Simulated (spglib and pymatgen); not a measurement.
Space group P2₁/c (No. 14); a = 5.4987 Å, b = 9.1601 Å, c = 10.9476 Å, α = γ = 90.00°, β = 119.89°

| atom | site | symmetry | x | y | z |
|---|---|---|---|---|---|
| Cs | 4e | 1 | 0.0420 | 0.0005 | 0.2845 |
| Li | 4e | 1 | 0.3396 | 0.8253 | 0.0859 |
| S | 4e | 1 | 0.3290 | 0.1999 | 0.0828 |
| O | 4e | 1 | 0.5350 | 0.2546 | 0.0420 |
| O | 4e | 1 | 0.3452 | 0.0382 | 0.0944 |
| O | 4e | 1 | 0.0403 | 0.2543 | 0.4731 |
| O | 4e | 1 | 0.3939 | 0.2641 | 0.2209 |

Q: List all atoms of the conventional cell.

A: 28 atoms, in fractional coordinates:

```
atom       x       y       z
----  ------  ------  ------
Cs    0.0420  0.0005  0.2845
Cs    0.0420  0.4995  0.7845
Cs    0.9580  0.5005  0.2155
Cs    0.9580  0.9995  0.7155
Li    0.3396  0.6747  0.5859
Li    0.3396  0.8253  0.0859
Li    0.6604  0.1747  0.9141
Li    0.6604  0.3253  0.4141
S     0.3290  0.1999  0.0828
S     0.3290  0.3001  0.5828
S     0.6710  0.6999  0.4172
S     0.6710  0.8001  0.9172
O     0.4650  0.7454  0.9580
O     0.4650  0.7546  0.4580
O     0.5350  0.2454  0.5420
O     0.5350  0.2546  0.0420
O     0.3452  0.0382  0.0944
O     0.3452  0.4618  0.5944
O     0.6548  0.5382  0.4056
O     0.6548  0.9618  0.9056
O     0.0403  0.2457  0.9731
O     0.0403  0.2543  0.4731
O     0.9597  0.7457  0.5269
O     0.9597  0.7543  0.0269
O     0.3939  0.2359  0.7209
O     0.3939  0.2641  0.2209
O     0.6061  0.7359  0.7791
O     0.6061  0.7641  0.2791
```

Coordinates from mp-6726 of the Materials Project (computed, not measured). Worked out with spglib and pymatgen to 0.01 Å.
